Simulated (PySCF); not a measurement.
Gas-phase reaction: Si2O(OH)6 + H2O ⇌ 2 Si(OH)4

Method: PySCF energies plus ideal-gas RRHO corrections (1 bar). † marks an energy on the PBE0/def2-TZVP geometry and frequencies; other levels use their own. All species are closed-shell singlets. B3LYP is the form with VWN-RPA correlation. Si2O(OH)6: computed as isolated molecules; such fragments, hydroxides, amides, oligomers or adducts are transient or little studied in the gas.

B3LYP/def2-TZVP† gives ΔH°(298 K) = 13 kJ.

### Question
What do PBE/def2-SVP, PBE0/def2-TZVP, LDA/def2-TZVP† give?

### Answer
PBE/def2-SVP: 23 kJ; PBE0/def2-TZVP: 16 kJ; LDA/def2-TZVP†: 23 kJ. For scale, ΔH°(298 K) is 13 kJ at this level, 24 kJ at ωB97M-V/def2-TZVP†, and runs from 10 to 33 kJ over the 18 levels computed.
